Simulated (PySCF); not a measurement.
Gas-phase reaction: BH₂Cl + B ⇌ BH₂ + BCl

Method: PySCF energies (xtb for GFN2) plus ideal-gas RRHO corrections (1 bar). S°(298 K) at PBE0/def2-TZVP differs from the NASA 1993 table for BH₂ (+14 J/mol/K); whether the harmonic model or the table's entry is off was not settled. † marks an energy on the PBE0/def2-TZVP geometry and frequencies; other levels use their own. CCSD(T) freezes the core. Open shells (unrestricted): B (multiplicity 2, electronic degeneracy 6), BH₂ (multiplicity 2); the rest are closed-shell singlets. GFN2 has no spin-polarisation term. Spin-orbit splitting is ignored; it lowers the true energy and changes the entropy of B. BH₂Cl: computed as isolated molecules; such fragments, hydroxides, amides, oligomers or adducts are transient or little studied in the gas. CCSD(T) isn't extrapolated to the basis-set limit; its ΔH°(298 K) is 13.2 kJ in def2-SVP and 16.0 kJ in def2-TZVPP. The harmonic model lacks anharmonicity and excited electronic states, which grow with temperature; levels with a mode under 35 cm⁻¹ are left out.

```json
[
 {"level": "BLYP/def2-TZVP†", "ΔE electronic, kJ": "12", "ΔH°(298 K), kJ": "2", "ΔS°(298 K), J/K": "19", "ΔG°(1400 K), kJ": "-25"},
 {"level": "CCSD(T)/def2-SVP†", "ΔE electronic, kJ": "23", "ΔH°(298 K), kJ": "13", "ΔS°(298 K), J/K": "19", "ΔG°(1400 K), kJ": "-14"},
 {"level": "GFN2-xTB", "ΔE electronic, kJ": "-143", "ΔH°(298 K), kJ": "-149", "ΔS°(298 K), J/K": "17", "ΔG°(1400 K), kJ": "-172"},
 {"level": "HF/def2-TZVP†", "ΔE electronic, kJ": "35", "ΔH°(298 K), kJ": "25", "ΔS°(298 K), J/K": "19", "ΔG°(1400 K), kJ": "-2"},
 {"level": "M06-2X/def2-TZVP†", "ΔE electronic, kJ": "18", "ΔH°(298 K), kJ": "8", "ΔS°(298 K), J/K": "19", "ΔG°(1400 K), kJ": "-19"},
 {"level": "PBE/def2-SVP", "ΔE electronic, kJ": "10", "ΔH°(298 K), kJ": "0", "ΔS°(298 K), J/K": "20", "ΔG°(1400 K), kJ": "-27"},
 {"level": "PBE/def2-TZVP†", "ΔE electronic, kJ": "10", "ΔH°(298 K), kJ": "0", "ΔS°(298 K), J/K": "19", "ΔG°(1400 K), kJ": "-27"},
 {"level": "r2SCAN/def2-TZVP†", "ΔE electronic, kJ": "13", "ΔH°(298 K), kJ": "3", "ΔS°(298 K), J/K": "19", "ΔG°(1400 K), kJ": "-24"},
 {"level": "LDA/def2-TZVP†", "ΔE electronic, kJ": "14", "ΔH°(298 K), kJ": "4", "ΔS°(298 K), J/K": "19", "ΔG°(1400 K), kJ": "-23"},
 {"level": "ωB97M-V/def2-TZVP†", "ΔE electronic, kJ": "20", "ΔH°(298 K), kJ": "10", "ΔS°(298 K), J/K": "19", "ΔG°(1400 K), kJ": "-17"}
]
```
ΔH° is lowest at GFN2-xTB and highest at HF/def2-TZVP†. No reference value is set beside these.
